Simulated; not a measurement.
composition Ge5Sb27, cell Ge10Sb54, first heated far above this temperature, then brought to it, at a temperature that wasn't checked against the liquidus, so perhaps supercooled [in the run: it was liquid; mean temperature 803 K (target 780 K)]; MD at a mean temperature of 803 K and a mean pressure of 0.1 GPa, 8.0 ps sampled (in preparation the cell's shape was held), k-points: one point, (1/4, 1/4, 1/4), no spin polarisation or spin-orbit coupling.

Prepared by CHGNet MD, then a few hundred DFT steps. The atoms began on random sites, so units and networks may differ from a laboratory melt's. On the run's last frame a denser k-mesh moved the forces by 0.070 eV/Å rms, the static pressure by 0.00 GPa and the free energy by 5 meV/atom, which is about how far such values are converged. Warnings of the run: stress scf threshold loose, symmetry auto disabled.

Q: Estimate the coordination of Sb (bonds up to Ge-Sb 3.70, Sb-Sb 3.78 Å); first peak of g(Ge-Sb); first peak of g(Sb-Sb); density that PBE run with an electronic-structure code returns for this input.

A: 
The coordination of Sb (bonds up to Ge-Sb 3.70, Sb-Sb 3.78 Å) comes out as 6.3 (6-fold 32 %, 7-fold 28 %, 5-fold 20 %). The first peak of g(Ge-Sb) is 2.86 Å, height 2.6. The first peak of g(Sb-Sb) is 3.03 Å, height 2.3. The density comes out as 5.89 g/cm³.
